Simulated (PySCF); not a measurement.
Gas-phase reaction: SbH3 + 5 F = SbF5 + 3 H

Method: PySCF energies plus ideal-gas RRHO corrections (1 bar). † marks an energy on the PBE0/def2-TZVP geometry and frequencies; other levels use their own. MP2 and CCSD(T) freeze the core. Open shells (unrestricted): F (multiplicity 2, electronic degeneracy 6), H (multiplicity 2); the rest are closed-shell singlets. Spin-orbit splitting is ignored; it lowers the true energy and changes the entropy of F. B3LYP is the form with VWN-RPA correlation. Sb: scalar-relativistic def2 core potential, no spin-orbit coupling. MP2 isn't extrapolated to the basis-set limit; its ΔH°(298 K) is -1097.8 kJ in def2-SVP and -1227.8 kJ in def2-TZVPP. CCSD(T) isn't extrapolated to the basis-set limit; its ΔH°(298 K) is -905.1 kJ in def2-SVP and -1051.0 kJ in def2-TZVPP. The harmonic model lacks anharmonicity and excited electronic states, which grow with temperature; levels with a mode under 35 cm⁻¹ are left out. Soft modes under 120 cm⁻¹ make the harmonic entropy rough for SbF5.

ΔH° and ΔS° at 298 K: B3LYP/def2-TZVP† -1052 kJ, -345 J/K; CCSD(T)/def2-TZVPP† -1051 kJ, -345 J/K; M06-2X/def2-TZVP† -1181 kJ, -345 J/K; MP2/def2-SVP† -1098 kJ, -345 J/K; MP2/def2-TZVPP† -1228 kJ, -345 J/K; PBE/def2-SVP -1160 kJ, -336 J/K.

Problem. With the heat capacities included, give log10 K (1 bar) at 500, 600, 1000, 1400, 2500 K from B3LYP/def2-TZVP†, CCSD(T)/def2-TZVPP†, M06-2X/def2-TZVP†, MP2/def2-SVP†, MP2/def2-TZVPP†, PBE/def2-SVP.

Solution. 
| T (K) | B3LYP/def2-TZVP† | CCSD(T)/def2-TZVPP† | M06-2X/def2-TZVP† | MP2/def2-SVP† | MP2/def2-TZVPP† | PBE/def2-SVP |
|---|---|---|---|---|---|---|
| 500 | 92.0 | 91.9 | 105.5 | 96.8 | 110.4 | 103.9 |
| 600 | 73.8 | 73.7 | 85.1 | 77.8 | 89.1 | 83.8 |
| 1000 | 37.6 | 37.5 | 44.3 | 40.0 | 46.8 | 43.8 |
| 1400 | 22.2 | 22.1 | 27.0 | 23.9 | 28.7 | 26.7 |
| 2500 | 5.4 | 5.3 | 8.1 | 6.3 | 9.0 | 8.2 |
